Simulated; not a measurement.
Input for C2H3BO3, SMILES O=C1COB1O, CAM-B3LYP/def2-SVPD. The structure is a stationary point at TPSSh-D3(BJ)/def2-SVP. This is a generated structure with no PubChem entry under its InChIKey; it may be hypothetical. Other conformers were not sampled.

Input for the program:
```yaml
crystal:
  periodic: [false, false, false]
  atoms:
    - {symbol: O, position_ang: [-1.31325298, 1.61497550, -0.00000000]}
    - {symbol: C, position_ang: [-0.42400604, 0.80369827, -0.00000000]}
    - {symbol: C, position_ang: [1.12176286, 0.93793955, -0.00000000]}
    - {symbol: O, position_ang: [1.27673270, -0.51565278, -0.00000000]}
    - {symbol: B, position_ang: [-0.07305295, -0.78778155, -0.00000000]}
    - {symbol: O, position_ang: [-0.63127677, -2.01205766, 0.00000000]}
    - {symbol: H, position_ang: [1.55990386, 1.39000699, 0.90466750]}
    - {symbol: H, position_ang: [1.55990386, 1.39000699, -0.90466749]}
    - {symbol: H, position_ang: [-1.59870749, -1.98905364, 0.00000000]}
basis:
  gaussian:
    orbitals: def2-SVPD
hamiltonian:
  xc: {name: CAM-B3LYP}
```

Log of the run:

```
WARN dft: RAYON_NUM_THREADS=1 ignored (pool sized by the plan → 1); use --threads N
Functional definition: CAM-B3LYP
integrals: 0.09 GiB planned
1244 factors; their error is unknown
integrals: 0.12 GiB planned
489 factors; integrals over basis functions are off by at most 3.2e-5 eV
mean field: 0.86 GiB planned
mean field evaluation 1: about -8924.1021 eV, gradient 6.7e1 eV
mean field evaluation 2: about -8916.7612 eV, gradient 9.6e1 eV
mean field evaluation 4: about -8931.9496 eV, gradient 4.7e0 eV
mean field evaluation 8: about -8931.9898 eV, gradient 1.5e-1 eV
mean field evaluation 16: about -8931.9628 eV, gradient 1.4e-4 eV
mean field -8931.96281749 eV, -328.2435792411 hartree, gradient 1.0e-5 eV, S^2 0.000000; 0 other end points of the search recorded, 0 dependent functions left out
reference -8931.96295251 eV, -328.2435842027 hartree; 22, 22 occupied and 131, 131 virtual orbitals, 1244 factors
Total energy: -8931.96295251 eV, -328.2435842027 hartree
```

The calculation finished and met its thresholds.

Cost: around 4 core-seconds (rough).
